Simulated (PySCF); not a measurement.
Gas-phase reaction: Hg + 2 Cl = HgCl₂

Computed with PySCF and rigid-rotor harmonic-oscillator thermochemistry at 1 bar. † marks an energy on the PBE0/def2-TZVP geometry and frequencies; other levels use their own. MP2 and CCSD(T) freeze the core. Open shells (unrestricted): Cl (multiplicity 2); the rest are closed-shell singlets. Spin-orbit splitting is ignored; it lowers the true energy and changes the entropy of Cl. B3LYP is the form with VWN-RPA correlation. Hg: scalar-relativistic def2 core potential, no spin-orbit coupling. MP2 isn't extrapolated to the basis-set limit. CCSD(T) isn't extrapolated to the basis-set limit.

```csv
level,"ΔH°(298 K), kJ"
B3LYP/def2-TZVP†,-404
CCSD(T)/def2-SVP†,-345
CCSD(T)/def2-TZVPP†,-409
HF/def2-TZVP†,___
M06-2X/def2-TZVP†,-440
MP2/def2-TZVPP†,___
PBE/def2-TZVP†,-453
PBE0/def2-SVP†,-419
PBE0/def2-TZVP,-449
r2SCAN/def2-TZVP†,___
LDA/def2-TZVP†,___
```

Question: Some entries are withheld; supply them.

Answer: 
- HF/def2-TZVP†, ΔH°(298 K), kJ: -294
- MP2/def2-TZVPP†, ΔH°(298 K), kJ: -429
- r2SCAN/def2-TZVP†, ΔH°(298 K), kJ: -461
- LDA/def2-TZVP†, ΔH°(298 K), kJ: -566
